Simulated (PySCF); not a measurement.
Gas-phase reaction: 2 BHF₂ + F₂ → 2 BF₃ + 2 H

Computed with PySCF (xtb for GFN2) and rigid-rotor harmonic-oscillator thermochemistry at 1 bar. Table values come from the NASA 1993 polynomials. † marks an energy on the PBE0/def2-TZVP geometry and frequencies; other levels use their own. MP2 and CCSD(T) freeze the core. Open shells (unrestricted): H (multiplicity 2); the rest are closed-shell singlets. GFN2 has no spin-polarisation term. MP2 isn't extrapolated to the basis-set limit; its ΔH°(298 K) is -449.6 kJ in def2-SVP and -419.3 kJ in def2-TZVPP. CCSD(T) isn't extrapolated to the basis-set limit; its ΔH°(298 K) is -391.2 kJ in def2-SVP and -365.7 kJ in def2-TZVPP. The harmonic model lacks anharmonicity and excited electronic states, which grow with temperature; levels with a mode under 35 cm⁻¹ are left out. The table's entry may be an old estimate for BHF₂ (not checked at source).

```
level                ΔH°(298 K), kJ  minus table  ΔG°(1600 K), kJ
-------------------  --------------  -----------  ---------------
table                        -367.6            -           -474.0
BLYP/def2-TZVP†              -314.9         52.7           -423.1
CCSD(T)/def2-SVP†            -391.2        -23.6           -499.4
CCSD(T)/def2-TZVPP†          -365.7          1.9           -473.9
GFN2-xTB                      -44.8        322.8           -154.2
M06-2X/def2-TZVP†            -398.0        -30.4           -506.2
MP2/def2-TZVPP†              -419.3        -51.7           -527.5
PBE/def2-SVP                 -361.7          5.9           -469.2
ωB97M-V/def2-TZVP†           -363.7          3.9           -471.8
```
